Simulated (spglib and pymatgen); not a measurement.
**Na₃Tl in Fm-3m**

Space group Fm-3m (No. 225); a = b = c = 7.791 Å, α = β = γ = 90.00°

```tsv
atom	site	symmetry	x	y	z
Na	8c	-43m	0.2500	0.2500	0.2500
Na	4b	m-3m	0.5000	0.5000	0.5000
Tl	4a	m-3m	0.0000	0.0000	0.0000
```

How many optical modes are there at Γ, of which symmetry, and which show in IR and Raman spectra?

Point group m-3m, 4 atoms in the primitive cell, 12 modes. Γ = T2g + 3T1u. Acoustic: T1u. IR active: 2T1u. Raman active: T2g. Silent: none. (Labels as in phonopy's character tables, standard setting.)

Can this crystal be polar, piezoelectric or chiral, and how many independent tensor components has it?


| Property | Result |
|---|---|
| Point group | m-3m |
| Centre of inversion | yes |
| Chiral (Sohncke) group | no |
| Spontaneous polarisation | forbidden |
| Dielectric tensor | 1 independent; non-zero ε11, ε22, ε33 |
| Piezoelectric tensor | all zero |
| Elastic tensor | 3 independent; non-zero C11, C12, C13, C22, C23, C33, C44, C55, C66 |

(Cartesian frame: a along x, b in the xy plane; Voigt indices.)

Coordinates from mp-982873 of the Materials Project (computed, not measured). (spglib and pymatgen; tolerance 0.01 Å.)
